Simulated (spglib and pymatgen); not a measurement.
## BPd3: one structure

```cif
data_B4Pd12
_chemical_formula_sum 'B4 Pd12'
_space_group_name_H-M_alt 'Pnma'
_space_group_IT_number 62
_space_group_name_Hall '-P 2ac 2n'
_cell_length_a 5.48635
_cell_length_b 7.63709
_cell_length_c 4.87056
_cell_angle_alpha 90.000
_cell_angle_beta 90.000
_cell_angle_gamma 90.000
loop_
_atom_site_label
_atom_site_type_symbol
_atom_site_symmetry_multiplicity
_atom_site_Wyckoff_symbol
_atom_site_fract_x
_atom_site_fract_y
_atom_site_fract_z
_atom_site_occupancy
B1 B 4 c 0.38818 0.25000 0.06452 1
Pd1 Pd 8 d 0.17931 0.07179 0.32493 1
Pd2 Pd 4 c 0.03896 0.25000 0.84192 1
```

List the strongest reflections for Cu Kα1 radiation (λ = 1.54056 Å).

Simulated powder pattern, Cu Kα1, λ = 1.54056 Å (kinematic, ideal powder, no thermal factors, no anomalous dispersion; the 30 strongest lines at most, above 1 %, up to 2θ = 90°):

```tsv
2θ (°)	I/Imax (%)	hkl
33.99	25	(121)
34.72	26	(210)
36.88	23	(002)
37.60	17	(201)
39.47	48	(211)
39.93	100	(031)
40.45	42	(220)
40.49	40	(102)
42.26	39	(112)
43.33	23	(131)
44.69	36	(221)
47.23	9.4	(122)
48.76	10	(230)
51.55	5.6	(212)
53.48	11	(301)
55.89	7.1	(222)
58.88	6.5	(240)
64.60	15	(123)
70.51	6.8	(250)
70.90	20	(133)
71.39	15	(401)
73.52	12	(251)
74.48	9.2	(060)
74.81	21	(332)
75.41	9.2	(152)
78.76	13	(303)
79.27	14	(430)
79.35	5.2	(143)
80.78	6.8	(104)
88.39	6.8	(162)
```

Structure: Materials Project mp-20517, relaxed with DFT. By spglib and pymatgen, symprec 0.01 Å.
